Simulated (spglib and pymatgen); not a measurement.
## GdMgNi₄: one structure

```
CELL_PARAMETERS angstrom
      0.00000     3.48147     3.48147
      3.48147     0.00000     3.48147
      3.48147     3.48147     0.00000
ATOMIC_POSITIONS crystal
  Gd 0.00000 0.00000 0.00000
  Mg 0.25000 0.25000 0.25000
  Ni 0.62361 0.12917 0.62361
  Ni 0.62361 0.62361 0.12917
  Ni 0.62361 0.62361 0.62361
  Ni 0.12917 0.62361 0.62361
```

### Question
Give the reciprocal lattice vectors (with 2π) and the volume of the Brillouin zone.

### Answer
rows in 1/Å:
```
-0.9024   0.9024   0.9024
 0.9024  -0.9024   0.9024
 0.9024   0.9024  -0.9024
```

Zone volume 2.939 Å⁻³.

### Question
How many irreducible k-points remain of a Γ-centred 6×6×6 mesh, with time reversal?

### Answer
16 of 216.

Coordinates from mp-977381 of the Materials Project (computed, not measured). By spglib and pymatgen, symprec 0.01 Å.
